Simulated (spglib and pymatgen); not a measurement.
PrP₂: a form to analyse

An unreduced description of a crystal follows.

```
PrP2
1.0
    1.45236     9.82460     2.40195
    8.88525     7.54813     2.63071
    7.39779     9.65949    -0.51769
P Pr
8 4
Cartesian
  3.78436   6.60931   0.36247
  5.92031   6.65398   1.08734
  4.42114   9.91347   2.11842
  8.49159  18.05813   2.42874
  6.73590  13.17442   1.73333
  2.66545   5.02976   1.42301
  8.18695  11.52350   1.53184
  2.97008  11.56439   2.31992
 14.72902  18.55211   2.35493
 11.20459  16.85276   2.79204
 12.71105  21.74339   3.60984
  8.83769  13.78326   3.69043
```

Task: Find the space group, the conventional cell and the occupied Wyckoff positions.

Result: Monoclinic, point group 2/m, Pearson symbol mP12; the primitive cell holds 12 atoms. Sites, in one of the equivalent choices of origin:

Space group P2₁/c (No. 14); a = 4.072 Å, b = 6.626 Å, c = 10.218 Å, α = 90.00°, β = 105.36°, γ = 90.00°

```csv
atom,site,symmetry,x,y,z
Pr,4e,1,0.0801,0.1844,0.3579
P,4e,1,0.4671,0.3366,0.1616
P,4e,1,0.6920,0.1204,0.0456
```

Structure: Materials Project mp-1095637, relaxed with DFT. Worked out with spglib and pymatgen to 0.01 Å.
